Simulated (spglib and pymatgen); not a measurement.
Simulated powder pattern, Fe Kα, λ = 1.93735 Å (kinematic, ideal powder, no thermal factors, no anomalous dispersion; the 14 strongest lines at most, above 1 %, up to 2θ = 90°):

| 2θ (°) | I/Imax (%) |
|---|---|
| 16.28 | 44 |
| 16.43 | 100 |
| 28.57 | 58 |
| 32.91 | 42 |
| 36.99 | 88 |
| 37.19 | 98 |
| 40.91 | 26 |
| 43.90 | 44 |
| 44.42 | 45 |
| 50.29 | 23 |
| 50.55 | 60 |
| 71.50 | 21 |
| 72.13 | 33 |
| 74.24 | 23 |

Q: Which structure gives this pattern?
(A) KPH2O4, P-1 (No. 2), a = 7.0697 Å, b = 7.3049 Å, c = 7.3910 Å, α = 88.08°, β = 86.93°, γ = 87.80°
(B) CdPHO3, R-3, hexagonal axes (No. 148), a = b = 13.5610 Å, c = 8.4138 Å, α = β = 90.00°, γ = 120.00°
(C) CsP2H5O8, P-1 (No. 2), a = 6.9916 Å, b = 8.0079 Å, c = 8.1843 Å, α = 76.17°, β = 69.49°, γ = 86.99°
(D) DyP3H6O6, C2/m (No. 12), a = 15.2088 Å, b = 5.8167 Å, c = 12.5148 Å, α = γ = 90.00°, β = 122.10°

A: B, CdPHO3, R-3, hexagonal axes (No. 148), a = b = 13.5610 Å, c = 8.4138 Å, α = β = 90.00°, γ = 120.00°

Other candidates: CsP2H5O8, DFT-relaxed, Materials Project mp-1198194; KPH2O4, DFT-relaxed, Materials Project mp-24263; DyP3H6O6, DFT-relaxed, Materials Project mp-1198016.

The structure is the DFT-relaxed one (GGA, GGA+U or r2SCAN) of Materials Project entry mp-1204110. (spglib and pymatgen; tolerance 0.01 Å.)
